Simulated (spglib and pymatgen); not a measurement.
CsV2CrO7: monoclinic, a = 9.0088 Å, b = 4.9940 Å, c = 7.0026 Å, α = 90.00°, β = 99.58°, γ = 90.00°.

**Question.** Give the spacings of the planes (-2 3 -1) and (012) and the angle between them.

**Answer.** d(-2 3 -1) = 1.502 Å, d(012) = 2.840 Å, angle between normals 73.3°; both lie in the zone [7 4 -2].

**Question.** Compute d for (211) and (310) and their interplanar angle.

**Answer.** d(211) = 2.856 Å, d(310) = 2.547 Å, angle between normals 25.3°; both lie in the zone [-1 3 -1].

**Question.** Compute d for (323) and (-2 1 2) and their interplanar angle.

**Answer.** d(323) = 1.397 Å, d(-2 1 2) = 2.557 Å, angle between normals 62.3°; both lie in the zone [1 -12 7].

Structure: Materials Project mp-1191871, relaxed with DFT. By spglib and pymatgen, symprec 0.01 Å.
